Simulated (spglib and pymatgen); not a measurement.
```yaml
crystal:
  lattice:
    - [3.21887, -7.14754, 0.00000]
    - [3.21887, 7.14754, 0.00000]
    - [0.00000, 0.00000, 6.72102]
  atoms:
    - { symbol: K, position: [0.42696, 0.57304, 0.25000] }
    - { symbol: K, position: [0.57304, 0.42696, 0.75000] }
    - { symbol: K, position: [0.75047, 0.24953, 0.25000] }
    - { symbol: K, position: [0.24953, 0.75047, 0.75000] }
    - { symbol: Te, position: [0.11002, 0.88998, 0.25000] }
    - { symbol: Te, position: [0.88998, 0.11002, 0.75000] }
    - { symbol: O, position: [0.76284, 0.23716, 0.75000] }
    - { symbol: O, position: [0.23716, 0.76284, 0.25000] }
    - { symbol: F, position: [0.12298, 0.34760, 0.53258] }
    - { symbol: F, position: [0.87702, 0.65240, 0.46742] }
    - { symbol: F, position: [0.87702, 0.65240, 0.03258] }
    - { symbol: F, position: [0.12298, 0.34760, 0.96742] }
    - { symbol: F, position: [0.34760, 0.12298, 0.46742] }
    - { symbol: F, position: [0.65240, 0.87702, 0.53258] }
    - { symbol: F, position: [0.65240, 0.87702, 0.96742] }
    - { symbol: F, position: [0.34760, 0.12298, 0.03258] }
```

**Question.** Write the same structure as an XYZ file.

**Answer.** 
```xyz
16
Lattice="3.2189 -7.1475 0.0000 3.2189 7.1475 0.0000 0.0000 0.0000 6.7210" Properties=species:S:1:pos:R:3 pbc="T T T"
K      3.2189     1.0441     1.6803
K      3.2189    -1.0441     5.0408
K      3.2189    -3.5805     1.6803
K      3.2189     3.5805     5.0408
Te     3.2189     5.5748     1.6803
Te     3.2189    -5.5748     5.0408
O      3.2189    -3.7573     5.0408
O      3.2189     3.7573     1.6803
F      1.5147     1.6055     3.5795
F      4.9230    -1.6055     3.1415
F      4.9230    -1.6055     0.2190
F      1.5147     1.6055     6.5020
F      1.5147    -1.6055     3.1415
F      4.9230     1.6055     3.5795
F      4.9230     1.6055     6.5020
F      1.5147    -1.6055     0.2190
```

Coordinates from mp-11014 of the Materials Project (computed, not measured). (spglib and pymatgen; tolerance 0.01 Å.)
